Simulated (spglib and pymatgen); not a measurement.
This cell was written in a non-standard basis with a shifted origin.

```xyz
10
Lattice="8.4270 4.2135 4.2135 0.0000 -4.2135 -4.2135 4.2135 8.4270 4.2135" Properties=species:S:1:pos:R:3 pbc="T T T"
Ba     8.1700     2.3999     2.2683
Ba     3.9565    -1.8136    -1.9452
Lu     1.8497     0.2932     0.1615
O      6.0633     2.3132     0.1615
O      8.0833     0.2932     0.1615
O      6.0633     4.5067     2.3550
O     10.2768     4.5067     2.1816
O      4.0432     0.2932     0.1615
O     10.2768     6.7002     4.3751
Sb     6.0633     0.2932     0.1615
```

Task: Determine the space group and list the independent atoms.

Result: Cubic, point group m-3m, Pearson symbol cF40; the primitive cell holds 10 atoms. Sites, in one of the equivalent choices of origin:

Space group Fm-3m (No. 225); a = b = c = 8.427 Å, α = β = γ = 90.00°

```tsv
atom	site	symmetry	x	y	z
Ba	8c	-43m	0.2500	0.2500	0.2500
Lu	4b	m-3m	0.5000	0.5000	0.5000
Sb	4a	m-3m	0.0000	0.0000	0.0000
O	24e	4m.m	0.0000	0.0000	0.2397
```

Structure: Materials Project mp-1078185, relaxed with DFT. Worked out with spglib and pymatgen to 0.01 Å.
